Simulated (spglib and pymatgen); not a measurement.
Space group P6₃/mmc (No. 194); a = 5.7985 Å, b = 5.7985 Å, c = 14.2529 Å, α = 90.00°, β = 90.00°, γ = 120.00°

| atom | site | symmetry | x | y | z |
|---|---|---|---|---|---|
| Ba | 4f | 3m. | 0.3333 | 0.6667 | 0.0881 |
| Ba | 2b | -6m2 | 0.0000 | 0.0000 | 0.2500 |
| Ru | 4f | 3m. | 0.6667 | 0.3333 | 0.1606 |
| Ru | 2a | -3m. | 0.0000 | 0.0000 | 0.0000 |
| O | 12k | .m. | 0.3297 | 0.1648 | 0.0803 |
| O | 6h | mm2 | 0.5108 | 0.0216 | 0.2500 |

### Question
What layers does a cut along (101) meet, and what is the surface unit cell?

### Answer
Surface mesh 5.799 Å × 15.387 Å, angle 100.9°, area 87.63 Å². The stacking repeats (up to a lateral shift) every 4.736 Å. Layers (atoms within 0.1 Å grouped), per mesh:

```tsv
layer	height (Å)	atoms	formal charge	gap to next (Å)
1	0.03	O Ba	0	0.40
2	0.43	Ru	+4	0.40
3	0.83	Ba O	0	0.80
4	1.63	O6 Ba2	-8	0.35
5	1.98	Ru	+4	0.42
6	2.39	O2	-4	0.40
7	2.79	Ru3	+12	0.40
8	3.19	O2	-4	0.42
9	3.61	Ru	+4	0.35
10	3.96	O6 Ba2	-8	0.80
```

With formal charges Ba +2, Ru +4, O -2: every repeat unit of whole layers carries a dipole, Tasker type III (polar); the ideal cut needs charge compensation.

Coordinates from mp-3598 of the Materials Project (computed, not measured). Worked out with spglib and pymatgen to 0.01 Å.
